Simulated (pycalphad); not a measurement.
# Effect of Al content in Sn-Al

CALPHAD calculation (pycalphad, COST 507 light-alloy database (1999)), 1 atm. These are 1990s assessments: newer ones move some temperatures and phases. Phase fractions are per mole of atoms.

**Question.** One of these alloys has its liquidus at 723 K, its solidus at 502 K, and holds liquid 0.94, fcc 0.06 at 680 K. Which?
(A) Sn-17.85Al (at.%)
(B) Sn-8.92Al (at.%)
(C) Sn-35.7Al (at.%)
(D) Sn-71.4Al (at.%)
(E) Sn-26.77Al (at.%)

**Answer.** A, Sn-17.85Al (at.%). The others: Sn-8.92Al (at.%), liquidus 643, solidus 502; Sn-26.77Al (at.%), liquidus 774, solidus 502; Sn-35.7Al (at.%), liquidus 809, solidus 502; Sn-71.4Al (at.%), liquidus 864, solidus 502
